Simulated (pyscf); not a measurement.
Elementary routes open to H₂B–NH–GeH₃ (SMILES B[NH][GeH3]) + HF (SMILES F) in the gas phase (singlet surface):
A. F–GeH₃ (SMILES [F][GeH3]) + H₂B–NH₂ (SMILES BN) (Ge–N, F–H broken; F–Ge, H–N formed)
B. H₂N–GeH₃ (SMILES [NH2][GeH3]) + H₂B–F (SMILES BF) (B–N, F–H broken; H–N, B–F formed)

Optimised with ωB97X-D3(BJ)/def2-SVP in PySCF.

Question: Rank the routes by free-energy barrier at 900 K, lowest first, for ωB97M-D3(BJ)/def2-TZVP energies (ideal gas, 1 atm, RRHO with modes under 100 cm⁻¹ raised to 100, one conformer, R ln 2 for chiral ones without a mode under 150 cm⁻¹).

Answer: B (169.9 kJ/mol), A (217.7 kJ/mol)

Route B is the fastest of these, ahead of the next by 47.9 kJ/mol. The most stable products are those of A (ΔG = -59.1 kJ/mol), whose barrier is 47.9 kJ/mol higher: the kinetic and the thermodynamic product differ. At 298 K B is still the fastest. A: On the reactant side the descent ends in a complex, 23.1 kJ/mol under the separated species and 107.9 kJ/mol under the saddle at ωB97X-D3(BJ)/def2-TZVP. B: On the reactant side the descent ends in a complex, 23.1 kJ/mol under the separated species and 60.7 kJ/mol under the saddle at ωB97X-D3(BJ)/def2-TZVP. On the product side the descent ends in an adduct with a B–N contact (not fully relaxed), 103.9 kJ/mol under the separated species and 140.4 kJ/mol under the saddle at ωB97X-D3(BJ)/def2-TZVP. Only these routes are compared; each barrier is that of the saddle found, and lower ones may exist. Elements up to Kr have no core potential and no relativistic terms here.
